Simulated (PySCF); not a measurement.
Si(H)2(OH)(OEt) (C2H8O2Si), SMILES CCO[SiH2]O.

Geometry optimised at r2SCAN-D4/def2-SVP. Other conformers were not sampled.

Two levels are set side by side: PBE/def2-TZVP (PySCF) and HF/def2-TZVP (PySCF). Same geometry, gas phase. Differences are taken from unrounded values.

```tsv
quantity	HF
orbital gap (eV)	15.52
highest occupied level (eV)	-12.11
lowest empty level (eV)	3.41
dipole moment (D)	1.02
mean polarisability (bohr³)	52.2
```

Q: What does PBE give, and how far is it from HF? (Estimate from the structure and the level; the computed values follow.)

A: 
| quantity | PBE | PBE minus HF |
|---|---|---|
| orbital gap (eV) | 6.35 | -9.17 |
| highest occupied level (eV) | -6.67 | 5.44 |
| lowest empty level (eV) | -0.32 | -3.73 |
| dipole moment (D) | 1.09 | 0.07 |
| mean polarisability (bohr³) | 59.7 | 7.5 |

PBE's occupied levels lie high since its potential decays too fast outside the molecule; exact exchange lowers them and widens the gap. Loosely held outer electrons make PBE densities more polarisable. Differences between two approximate levels are no errors against the true value.

Rough cost on one machine, each run with all the roots and properties that it gave: HF against PBE about 1/3.
